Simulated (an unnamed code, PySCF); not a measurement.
Dimer: H2O (SMILES O) (first 3 atoms) with C3H8O (SMILES CC(C)O); geometry from B3LYP-D3(BJ)/def2-TZVP, rigid monomers moved along the line of their centres of mass till H3···O7 is 3.35 Å.
(charge 0, multiplicity 1):
```xyz
15

O     -0.510    -0.250     0.820
H     -0.896     0.489     0.341
H     -0.840    -0.169     1.732
C      1.374    -1.094     5.396
C      0.466     0.078     5.735
C      1.036     1.411     5.291
O     -0.813    -0.058     5.076
H      2.336    -0.991     5.901
H      1.546    -1.141     4.320
H      0.931    -2.040     5.718
H      0.289     0.105     6.817
H      0.344     2.220     5.526
H      1.216     1.404     4.214
H      1.982     1.605     5.799
H     -1.202    -0.903     5.330
```

Counterpoise-corrected where a basis set is named; no monomer relaxation.

Cores are frozen in the correlated methods.

The values were computed with the unnamed code (Gaussian basis) for Hartree–Fock, density functionals and correlated methods; PySCF for the dispersion terms. Values without a source in brackets are computed.

PBE/def2-TZVPPD gives -1.62 kcal/mol for the interaction energy.

Q: How do the other levels lie against it? Give each less PBE: PBE-D3(BJ)/def2-TZVPPD, r2SCAN/def2-TZVPPD, PBE0/def2-TZVPPD, wB97M-V/def2-TZVPPD, MP2/aug-cc-pVDZ.

A: PBE-D3(BJ)/def2-TZVPPD -0.29; r2SCAN/def2-TZVPPD -0.01; PBE0/def2-TZVPPD 0.02; wB97M-V/def2-TZVPPD -0.18; MP2/aug-cc-pVDZ -0.14 kcal/mol. 1 of 5 lie above PBE; the widest gap is to PBE-D3(BJ)/def2-TZVPPD.

The unnamed code is a program for electronic structure.
